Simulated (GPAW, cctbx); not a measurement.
# Bonding in Y3GaC as X-rays see it

Aim: compute the bonding part of the density of Y3GaC, find which reflections carry it, and see how it biases an ordinary refinement.

The structure was built from the perovskite structure type, with a starting volume within about 10 % of a database entry's, and then relaxed; it need not be the stable form. All numbers below are calculated.

## 1. Find the equilibrium geometry

The density hangs on the geometry, so cell and atoms are relaxed first, with the symmetry held. The cutoff is set higher than for the density because stress converges slowly with plane waves.

Settings: GPAW 26.7.0, PBE, 670 eV, 4×4×4 k-points, Fermi–Dirac width 0.1 eV, BFGS to 0.03 eV/Å.

```text
cell
1.0
     4.920896008    0.000000000    0.000000000
     0.000000000    4.920896008    0.000000000
     0.000000000    0.000000000    4.920896008
Ga C Y
1 1 3
Direct
0.000000000 0.000000000 0.000000000
0.500000000 0.500000000 0.500000000
0.000000000 0.500000000 0.500000000
0.500000000 0.000000000 0.500000000
0.500000000 0.500000000 0.000000000
```

```console
$ OMP_NUM_THREADS=1 mpirun -n 4 gpaw python run.py > gpaw.log
```

```text
BFGS:    0      -28.737777        0.414451
BFGS:    1      -28.744738        0.376938
BFGS:    2      -28.776604        0.014272
cell  4.8569 4.8569 4.8569  90.00 90.00 90.00
volume 114.574 A^3, largest force 0.000 eV/A, largest stress 0.10 GPa
```

After 2 steps the volume has changed by -3.8 % and the energy by -0.039 eV; the largest stress left is 0.10 GPa. It took 25 s on 4 cores of Intel(R) Xeon(R) CPU @ 2.60GHz (Ice Lake) (shared host), peak memory 0.85 GiB.

Relaxed structure: Pm-3m (no. 221), a = 4.8569 Å, b = 4.8569 Å, c = 4.8569 Å, α = 90.00°, β = 90.00°, γ = 90.00°.

| atom | mult. | x | y | z |
| --- | --- | --- | --- | --- |
| Y1 | 3 | 0 | 1/2 | 1/2 |
| Ga1 | 1 | 0 | 0 | 0 |
| C1 | 1 | 1/2 | 1/2 | 1/2 |

## 2. Density and charge transfer

X-rays see the whole electron density, so the PAW density is rebuilt with its core regions. Subtracting spherical free atoms from the same code cancels the cores and leaves the deformation density Δρ, the part due to bonding.

Settings: PBE, 550 eV, 5×5×5 k-points, Fermi–Dirac width 0.1 eV; primitive cell of 5 atoms.

```console
$ OMP_NUM_THREADS=1 mpirun -n 4 gpaw python run.py > gpaw.log
```

```text
|iter:   1|       0s |  -32.889491 | -0.25 |       |
|iter:   2|       1s |  -31.497630 | -1.39 | -0.97 |
|iter:   3|       2s |  -28.759728 | -0.24 | -1.02 |
...
|iter:   8|       4s |  -28.753180c| -5.75 | -3.37 |
|iter:   9|       5s |  -28.753190c| -7.08 | -4.17c|
|iter:  10|       5s |  -28.753187c| -7.74c| -4.89c|
```

```text
grid (54, 54, 54)  electrons 154.000  moved by bonding 1.225 e
deformation density beyond 0.5 A of the nuclei: max 0.098, min -0.047 e/A^3
atom        x       y       z   Voronoi charge  moment
Y 1    0.0000  0.5000  0.5000      0.325       0.00
Y 2    0.5000  0.0000  0.5000      0.325       0.00
Y 3    0.5000  0.5000  0.0000      0.325       0.00
Ga4    0.0000  0.0000  0.0000     -0.252       0.00
C 5    0.5000  0.5000  0.5000     -0.724       0.00
mean inner potential of superposed free atoms 19.196 V
total magnetic moment 0.000 muB
```

Deformation density in a plane through the shortest contact of the Y atom at the origin, in 0.01 e/Å³ (clipped at ±99); x from -1.6 to 4.0 Å, y from 2.4 down to -2.4 Å:

```text
 -1  -4  -2   0   1   1  -1  -3  -4   0   .   .  -6  -1  -3  -2
 -3  -4  -2  -1   0   0  -1  -3  -4  -1  -3   .  -1  -4  -4  -2
 -4  -3  -3  -2  -2  -2  -2  -3  -4  -3   1   3  -1  -4  -3  -3
  1  -2  -3  -4  -4  -4  -4  -3  -1   2   4   5   3   1  -2  -3
  6   1  -3  -3   0  -2  -4  -2   3   8   9  10   9   6   1  -4
  9   4  -1  -1   .  -5   1   0   7  10   6   .   9   9   3   0
 10   5   3  -1   .   .   4   2   8   9   .   .   6   9   5   3
  9   4  -1  -1   .  -5   1   0   7  10   6   .   9   9   3   0
  6   1  -3  -3   0  -2  -4  -2   3   8   9  10   9   6   1  -4
  1  -2  -3  -4  -4  -4  -4  -3  -1   2   4   5   3   1  -2  -3
 -4  -3  -3  -2  -2  -2  -2  -3  -4  -3   1   3  -1  -4  -3  -3
 -3  -4  -2  -1   0   0  -1  -3  -4  -1  -3   .  -1  -4  -4  -2
 -1  -4  -2   0   1   1  -1  -3  -4   0   .   .  -6  -1  -3  -2
```

Atoms in or within 0.15 Å of the plane: Y (0.0, 0.0), Y (2.4, 2.4), Y (2.4, -2.4), C (2.4, 0.0) Å. Dots mark points within about 0.45 Å of a nucleus; large values next to them are atomic features.

C gains most (-0.72 e) and Y loses most (+0.33 e), as electronegativity suggests. Such charges fall far short of formal ones, since overlapping free atoms already put density on their neighbours. Along the shortest contact from the Y atom at the map's origin, Y–C at 2.43 Å, Δρ is +0.05 e/Å³ at the midpoint and highest, +0.10, 1.69 Å from Y (points within 0.5 Å of a nucleus left out): little sits at the middle, as in a polar contact, whose build-up shifts to the more electronegative atom. Point values carry grid noise of about 0.01 e/Å³. The run needed 10 iterations, 11 s.

## 3. Structure factors

The Fourier components of Δρ, added to those of the free atoms, give the static X-ray structure factors; the Mott–Bethe relation turns them into the Fourier components V of the potential that fast electrons feel.

```text
static structure factors of the conventional cell: F in electrons, V (Mott-Bethe) in volts
   h  k  l      d  |F| table  |F| free   |F| DFT   change   |V| free  |V| DFT  change %
   0  1  0  4.8569    11.700    11.725    12.078    0.353     2.147    1.814    -15.5
   0  1  1  3.4343     1.775     1.792     1.228   -0.564     0.098    0.364    270.4
   1  1  1  2.8041   116.636   116.628   116.123   -0.505     7.981    8.140      2.0
   0  2  0  2.4285   119.360   119.270   119.351    0.082     8.194    8.175     -0.2
   0  2  1  2.1721     8.642     8.695     8.963    0.268     1.001    0.951     -5.1
   1  2  1  1.9828     2.373     2.441     2.603    0.161     0.069    0.095     36.6
   0  2  2  1.7172   104.851   104.779   104.825    0.047     5.806    5.801     -0.1
   1  2  2  1.6190     7.380     7.514     7.442   -0.072     0.680    0.688      1.1
   0  3  0  1.6190     7.380     7.514     7.391   -0.123     0.680    0.693      1.9
   0  3  1  1.5359     2.563     2.684     2.758    0.074     0.065    0.072     10.8
   1  3  1  1.4644    92.775    92.755    92.839    0.084     4.225    4.218     -0.2
   2  2  2  1.4021    95.075    95.083    95.052   -0.032     4.633    4.636      0.1
   0  3  2  1.3471     6.855     6.977     6.924   -0.054     0.510    0.514      0.8
   1  3  2  1.2981     2.778     2.874     2.889    0.015     0.059    0.060      1.7
```

The largest X-ray change is -0.56 e on 011, 31.5 % of |F|. For electrons V goes as (Z − F)/g², so a change of F counts against Z − F, which is small at low angle and wherever the atoms' terms cancel: |V| of 010 moves by -15.5 % (2.15 to 1.81 V) against +3.0 % in |F|. The tabulated Hartree–Fock atoms differ from the free DFT atoms by up to 0.13 e, so the choice of reference atom matters too.

## 4. Which functional?

The same geometry is run with other functionals, to see whether the bonding signal is larger than the spread between approximations. Free atoms are LDA for LDA and PBE otherwise; meta-GGAs and hybrids keep PBE cores. Any other changed setting is in the row's label.

| run | ΔF 011 (e) | ΔF 111 (e) | ΔF 010 (e) | q(C) (e) | moved (e) | time |
| --- | --- | --- | --- | --- | --- | --- |
| PBE | -0.564 | -0.505 | +0.353 | -0.724 | 1.225 | 11 s |
| LDA | -0.563 | -0.484 | +0.349 | -0.705 | 1.185 | 11 s |
| r2SCAN | -0.637 | -0.551 | +0.322 | -0.783 | 1.380 | 57 s |

At the base's settings ΔF(011) spans -0.637 to -0.563 e, a spread of 13 % of the PBE value; over the three listed reflections the spread is at most 13 %, so sign and size hold across the functionals. Times are from shared hosts.

## 5. Refining ordinary atoms against data with bonding

Routine crystallography fits spherical atoms. To see the bias, intensities are simulated from tabulated atoms plus the DFT change ΔF, so that bonding alone can misfit (5256 reflections of the full sphere, merged to the counts below, to 0.45 Å, 1 % proportional noise plus counting noise, assumed isotropic U as listed, Δρ smeared by the mean U) and refined with cctbx over different ranges.

| range | data | R1 | GooF | U Y1 (true 0.004) | U Ga1 (true 0.0043) | U C1 (true 0.0069) | largest shift (Å) | Δρ max, min (e/Å³) |
| --- | --- | --- | --- | --- | --- | --- | --- | --- |
| all data | 172 | 0.0030 | 1.27 | 0.0040 | 0.0043 | 0.0068 | 0.0000 | 0.18, -0.12 |
| low resolution, d > 0.84 | 36 | 0.0033 | 2.11 | 0.0041 | 0.0043 | 0.0065 | 0.0000 | 0.12, -0.09 |
| high order, d < 0.75 | 124 | 0.0026 | 0.88 | 0.0040 | 0.0043 | 0.0069 | 0.0000 | 0.13, -0.12 |
| occupancies free, d > 0.7 | 55 | 0.0029 | 1.70 | 0.0040 | 0.0043 | 0.0079 | 0.0000 | 0.13, -0.07 |

With all data GooF is 1.27, diluted by the many high-angle data; the misfit shows at low resolution; the top residual peak, near noise level, lies 0.00 Å from C and 2.43 Å from Y, on the atom. No U is off by more than 3 s.u. at low resolution. Symmetry fixes every coordinate, so the shifts are zero by construction. With Y1 held at 1 and the scale free, the other occupancies refine to Ga1 1.001(0.002) and C1 1.040(0.014), within three s.u. of full.

## 6. Answer

Bonding moves 1.23 e in the primitive cell of Y3GaC and changes the structure factors of the conventional cell in the table above by at most 0.56 e (011, 31.5 %), and among reflections above 2 % of the strongest by up to 6.6 % (121). The shortest bond, Y–C, has Δρ = +0.05 e/Å³ at its midpoint, low for a shared bond; with the charge transfer this is a polar contact. At the base's settings ΔF(011) spans -0.637 to -0.563 e, a spread of 13 % of the PBE value; over the three listed reflections the spread is at most 13 %, so sign and size hold across the functionals. With all data GooF is 1.27, diluted by the many high-angle data. Limits: static density, frozen cores, no spin–orbit coupling.

[Outputs are excerpts: Python notices, other lines and further rows are left out; steps that failed or that the build refused (PBEsol, TPSS) are not shown.]

[Logs are printed without paths, hosts, clocks, repeated set-up lines and the standing remarks that a program may print on its own settings, such as how far it seeks lower states.]
